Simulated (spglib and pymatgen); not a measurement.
# Y3Ge4 structure problem

Input:

```
Y3Ge4
1.0
    2.03613    -5.33336     0.00000
    2.03613     5.33336     0.00000
    0.00000     0.00000    14.26579
Y Ge
6 8
Direct
  0.04587   0.95413   0.75000
  0.95413   0.04587   0.25000
  0.66931   0.33069   0.09640
  0.33069   0.66931   0.90360
  0.33069   0.66931   0.59640
  0.66931   0.33069   0.40360
  0.77262   0.22738   0.75000
  0.22738   0.77262   0.25000
  0.00000   0.00000   0.00000
  0.00000   0.00000   0.50000
  0.62004   0.37996   0.89096
  0.37996   0.62004   0.10904
  0.37996   0.62004   0.39096
  0.62004   0.37996   0.60904
```

Problem. What is the symmetry of this crystal? Give space group, standard cell and sites.

Solution. Orthorhombic, point group mmm, Pearson symbol oS28; the primitive cell holds 14 atoms. Sites, in one of the equivalent choices of origin:

Space group Cmcm (No. 63); a = 4.072 Å, b = 10.667 Å, c = 14.266 Å, α = 90.00°, β = 90.00°, γ = 90.00°

| atom | site | symmetry | x | y | z |
|---|---|---|---|---|---|
| Y | 4c | m2m | 0.0000 | 0.0459 | 0.7500 |
| Y | 8f | m.. | 0.0000 | 0.6693 | 0.0964 |
| Ge | 4c | m2m | 0.0000 | 0.2274 | 0.2500 |
| Ge | 4a | 2/m.. | 0.0000 | 0.0000 | 0.0000 |
| Ge | 8f | m.. | 0.0000 | 0.3800 | 0.1090 |

Structure: Materials Project mp-17381, relaxed with DFT. By spglib and pymatgen, symprec 0.01 Å.
